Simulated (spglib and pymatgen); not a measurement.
Simulated powder pattern, Cu Kα1, λ = 1.54056 Å (kinematic, ideal powder, no thermal factors, no anomalous dispersion; the 14 strongest lines at most, above 1 %, up to 2θ = 90°):

```json
[
 {"2θ (°)": "18.71", "I/Imax (%)": "100"},
 {"2θ (°)": "21.64", "I/Imax (%)": "23"},
 {"2θ (°)": "30.79", "I/Imax (%)": "97"},
 {"2θ (°)": "36.27", "I/Imax (%)": "52"},
 {"2θ (°)": "37.95", "I/Imax (%)": "13"},
 {"2θ (°)": "44.10", "I/Imax (%)": "70"},
 {"2θ (°)": "48.30", "I/Imax (%)": "21"},
 {"2θ (°)": "54.75", "I/Imax (%)": "36"},
 {"2θ (°)": "58.38", "I/Imax (%)": "17"},
 {"2θ (°)": "64.14", "I/Imax (%)": "38"},
 {"2θ (°)": "67.46", "I/Imax (%)": "17"},
 {"2θ (°)": "72.83", "I/Imax (%)": "15"},
 {"2θ (°)": "81.12", "I/Imax (%)": "12"},
 {"2θ (°)": "89.23", "I/Imax (%)": "19"}
]
```

Task: Which structure gives this pattern?
A. K2LiGaF6, Fm-3m (No. 225), a = b = c = 8.1084 Å, α = β = γ = 90.00°
B. K2LiScF6, Fm-3m (No. 225), a = b = c = 8.2896 Å, α = β = γ = 90.00°
C. K2LiCrF6, Fm-3m (No. 225), a = b = c = 8.1164 Å, α = β = γ = 90.00°
D. K2LiRuF6, Fm-3m (No. 225), a = b = c = 8.2069 Å, α = β = γ = 90.00°

Result: D, K2LiRuF6, Fm-3m (No. 225), a = b = c = 8.2069 Å, α = β = γ = 90.00°

Other candidates: K2LiCrF6, DFT-relaxed, Materials Project mp-1111927; K2LiGaF6, DFT-relaxed, Materials Project mp-1111112; K2LiScF6, DFT-relaxed, Materials Project mp-1111110.

Coordinates from mp-1111923 of the Materials Project (computed, not measured). Analysis: spglib and pymatgen, 0.01 Å.
